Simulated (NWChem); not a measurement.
Molecule: CH3BF2O; SMILES B(OC)(F)F

```xyz
8

B     -0.0223     0.5313     0.0000
F     -0.7026     1.6619     0.0000
F      1.3033     0.6003     0.0000
O     -0.6823    -0.6313     0.0000
C     -0.0353    -1.8818     0.0000
H     -0.3423    -2.4480     0.8920
H     -0.3423    -2.4480    -0.8920
H      1.0603    -1.7784     0.0000
```
Atoms are numbered in this order, from 1.

Computed with NWChem. Pople sets run with spherical d functions. All runs use the structure optimised with PBE0/def2-SVP. Level BLYP/6-31G*: single points from the atomic guess with DIIS by default; each run changes one setting, and all converged runs end within 0.3 mHa of each other. cgmin counts macro-iterations, each dearer than a DIIS step.

```
setting                                  SCF iterations
---------------------------------------  --------------
defaults                                             10
occupation smearing of 0.005 Ha                      10
70 % damping for 30 cycles                           33
no level shifting                                    10
level shift of 0.5 Ha throughout                     11
quadratically convergent solver (cgmin)               5
```
